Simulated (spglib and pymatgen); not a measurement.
Given:

```
CELL_PARAMETERS angstrom
     17.40093     0.00000     0.00000
      0.00000     3.87904     0.00000
      0.00000     0.00000     3.92813
ATOMIC_POSITIONS crystal
  Ho 0.63985 0.75000 0.73108
  Ho 0.36015 0.25000 0.26892
  Ho 0.86015 0.25000 0.23108
  Ho 0.13985 0.75000 0.76892
  As 0.99790 0.25000 0.70911
  As 0.00210 0.75000 0.29089
  As 0.50210 0.75000 0.20911
  As 0.49790 0.25000 0.79089
  Se 0.81249 0.75000 0.73389
  Se 0.18751 0.25000 0.26611
  Se 0.68751 0.25000 0.23389
  Se 0.31249 0.75000 0.76611
```

### Question
Reduce this cell to its standard setting and name the space group.

### Answer
Orthorhombic, point group mmm, Pearson symbol oP12; the primitive cell holds 12 atoms. Sites, in one of the equivalent choices of origin:

Space group Pnma (No. 62); a = 17.4009 Å, b = 3.8790 Å, c = 3.9281 Å, α = β = γ = 90.00°

```tsv
atom	site	symmetry	x	y	z
Ho	4c	.m.	0.3601	0.2500	0.2689
As	4c	.m.	0.0021	0.7500	0.2909
Se	4c	.m.	0.1875	0.2500	0.2661
```

The structure is the DFT-relaxed one (GGA, GGA+U or r2SCAN) of Materials Project entry mp-1212091. Worked out with spglib and pymatgen to 0.01 Å.
